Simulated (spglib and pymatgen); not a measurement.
Simulated powder pattern, Fe Kα, λ = 1.93735 Å (kinematic, ideal powder, no thermal factors, no anomalous dispersion; the 14 strongest lines at most, above 1 %, up to 2θ = 90°):

| 2θ (°) | I/Imax (%) |
|---|---|
| 23.45 | 18 |
| 25.57 | 25 |
| 28.90 | 48 |
| 32.85 | 59 |
| 32.92 | 100 |
| 36.92 | 51 |
| 37.11 | 46 |
| 37.42 | 49 |
| 37.67 | 41 |
| 40.51 | 27 |
| 42.99 | 23 |
| 47.97 | 23 |
| 49.18 | 21 |
| 53.86 | 31 |

Which structure gives this pattern?
A) BaP10, Cmc2₁ (No. 36), a = 6.4798 Å, b = 12.9083 Å, c = 12.1247 Å, α = β = γ = 90.00°
B) BaP2, P2₁/c (No. 14), a = 6.4433 Å, b = 12.3067 Å, c = 7.7644 Å, α = γ = 90.00°, β = 126.64°
C) K2P3, Fddd, origin choice 1 (No. 70), a = 8.3174 Å, b = 14.7743 Å, c = 18.7098 Å, α = β = γ = 90.00°
D) SrP2, P2₁/c (No. 14), a = 6.1540 Å, b = 11.9439 Å, c = 7.4893 Å, α = γ = 90.00°, β = 126.74°

B, BaP2, P2₁/c (No. 14), a = 6.4433 Å, b = 12.3067 Å, c = 7.7644 Å, α = γ = 90.00°, β = 126.64°

Other candidates: K2P3, DFT-relaxed, Materials Project mp-569857; SrP2, DFT-relaxed, Materials Project mp-1105302; BaP10, DFT-relaxed, Materials Project mp-28035.

Structure: Materials Project mp-1105095, relaxed with DFT. Worked out with spglib and pymatgen to 0.01 Å.
